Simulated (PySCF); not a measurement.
C4H6ClF, SMILES C=C(Cl)[C@H](C)F. Atoms are numbered in the order given.

```xyz
12

C      1.5484    -0.3998     0.9163
C      0.5885     0.0271     0.1023
Cl     0.6917     1.5606    -0.7145
C     -0.6808    -0.7312    -0.2208
C     -1.9322    -0.0484     0.3041
F     -0.5912    -1.9936     0.3378
H      1.4397    -1.3741     1.3965
H      2.4413     0.1992     1.1060
H     -0.7383    -0.8535    -1.3175
H     -1.8712     0.0436     1.3990
H     -2.0328     0.9553    -0.1320
H     -2.8196    -0.6432     0.0430
```

Geometry optimised at ωB97X-D3(BJ)/def2-SVP. The structure was generated by enumeration; whether it is a known compound was not checked. Other conformers were not sampled.

The numbers are results of TDDFT-B3LYP/def2-SVPD run with PySCF, not measurements.

Vertical excitations. 

Computed excitation energies, oscillator strengths and character:
| state | energy (eV) | λ (nm) | f | main pairs |
|---|---|---|---|---|
| S1 | 6.38 | 194 | 0.000 | HOMO→LUMO+1 98 % |
| S2 | 6.61 | 187 | 0.251 | HOMO→LUMO 91 % |
| S3 | 6.99 | 178 | 0.014 | HOMO→LUMO+2 91 % |
| S4 | 7.01 | 177 | 0.002 | HOMO−1→LUMO 95 % |
| S5 | 7.70 | 161 | 0.012 | HOMO→LUMO+3 90 % |
| S6 | 7.84 | 158 | 0.002 | HOMO−1→LUMO+1 97 % |
| S7 | 7.91 | 157 | 0.009 | HOMO→LUMO+4 85 % |
| S8 | 7.95 | 156 | 0.061 | HOMO−2→LUMO 88 % |
| S9 | 8.04 | 154 | 0.022 | HOMO→LUMO+5 93 % |
| S10 | 8.18 | 152 | 0.037 | HOMO−3→LUMO 87 % |
| T1 | 4.22 | 294 | 0 | HOMO→LUMO 93 % |
| T2 | 5.97 | 208 | 0 | HOMO→LUMO+1 95 % |
| T3 | 6.85 | 181 | 0 | HOMO→LUMO+2 71 %, HOMO−1→LUMO 25 % |
| T4 | 6.86 | 181 | 0 | HOMO−1→LUMO 73 %, HOMO→LUMO+2 24 % |
Triplets are in the Tamm–Dancoff approximation, which puts them higher than full response would, so one can lie above its singlet here.
